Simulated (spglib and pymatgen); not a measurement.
```
CELL_PARAMETERS angstrom
      5.02347     0.00000     0.00000
      0.00000     5.15459     0.00000
      0.00000     0.00000     2.78715
ATOMIC_POSITIONS crystal
  Li 0.00000 0.50000 0.00000
  Li 0.50000 0.00000 0.50000
  Ru 0.50000 0.50000 0.50000
  Ru 0.00000 0.00000 0.00000
  O  0.67039 0.75177 0.00000
  O  0.32961 0.24823 0.00000
  O  0.17039 0.74823 0.50000
  O  0.82961 0.25177 0.50000
```

**Question.** Give the reciprocal lattice vectors (with 2π) and the volume of the Brillouin zone.

**Answer.** rows in 1/Å:
```
1.2508  0.0000  0.0000
0.0000  1.2189  0.0000
0.0000  0.0000  2.2543
```

Zone volume 3.437 Å⁻³.

**Question.** Reduce the Γ-centred 10×10×16 Monkhorst–Pack mesh by symmetry and time reversal: how many points are left?

**Answer.** 324 of 1600.

The structure is the DFT-relaxed one (GGA, GGA+U or r2SCAN) of Materials Project entry mp-28254. By spglib and pymatgen, symprec 0.01 Å.
